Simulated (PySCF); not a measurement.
Gas-phase reaction: InF3 ⇌ InF + 2 F

Computed with PySCF and rigid-rotor harmonic-oscillator thermochemistry at 1 bar. † marks an energy on the PBE0/def2-TZVP geometry and frequencies; other levels use their own. Open shells (unrestricted): F (multiplicity 2, electronic degeneracy 6); the rest are closed-shell singlets. Spin-orbit splitting is ignored; it lowers the true energy and changes the entropy of F. In: scalar-relativistic def2 core potential, no spin-orbit coupling. The harmonic model lacks anharmonicity and excited electronic states, which grow with temperature; levels with a mode under 35 cm⁻¹ are left out.

```json
[
 {"level": "M06-2X/def2-TZVP†", "ΔE electronic, kJ": "685", "ΔH°(298 K), kJ": "680", "ΔS°(298 K), J/K": "247", "ΔG°(1400 K), kJ": "333"},
 {"level": "PBE/def2-SVP", "ΔE electronic, kJ": "692", "ΔH°(298 K), kJ": "687", "ΔS°(298 K), J/K": "244", "ΔG°(1400 K), kJ": "345"},
 {"level": "PBE0/def2-SVP†", "ΔE electronic, kJ": "636", "ΔH°(298 K), kJ": "631", "ΔS°(298 K), J/K": "247", "ΔG°(1400 K), kJ": "284"},
 {"level": "PBE0/def2-TZVP", "ΔE electronic, kJ": "654", "ΔH°(298 K), kJ": "649", "ΔS°(298 K), J/K": "247", "ΔG°(1400 K), kJ": "302"},
 {"level": "ωB97X-V/def2-TZVP†", "ΔE electronic, kJ": "689", "ΔH°(298 K), kJ": "684", "ΔS°(298 K), J/K": "247", "ΔG°(1400 K), kJ": "337"}
]
```
ΔH° is lowest at PBE0/def2-SVP† and highest at PBE/def2-SVP. No reference value is set beside these.
